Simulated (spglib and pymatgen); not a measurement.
Given:

```xyz
9
Lattice="7.4994 0.0000 0.0000 -3.7497 6.4947 0.0000 0.0000 0.0000 4.0681" Properties=species:S:1:pos:R:3 pbc="T T T"
Yb     1.5237     2.6390     0.0000
Yb    -2.2260     3.8556     0.0000
Yb     4.4521     0.0000     0.0000
Sn    -0.9756     1.6898     2.0341
Sn     1.9513     0.0000     2.0341
Sn     2.7741     4.8048     2.0341
Pt     3.7497     2.1649     2.0341
Pt     0.0000     4.3298     2.0341
Pt     0.0000     0.0000     0.0000
```

### Question
What is the symmetry of this crystal? Give space group, standard cell and sites.

### Answer
Hexagonal, point group -6m2, Pearson symbol hP9; the primitive cell holds 9 atoms. Sites, in one of the equivalent choices of origin:

Space group P-62m (No. 189); a = 7.499 Å, b = 7.499 Å, c = 4.068 Å, α = 90.00°, β = 90.00°, γ = 120.00°

| atom | site | symmetry | x | y | z |
|---|---|---|---|---|---|
| Yb | 3f | m2m | 0.0000 | 0.5937 | 0.0000 |
| Sn | 3g | m2m | 0.7398 | 0.7398 | 0.5000 |
| Pt | 2d | -6.. | 0.3333 | 0.6667 | 0.5000 |
| Pt | 1a | -62m | 0.0000 | 0.0000 | 0.0000 |

Structure: Materials Project mp-22779, relaxed with DFT. Worked out with spglib and pymatgen to 0.01 Å.
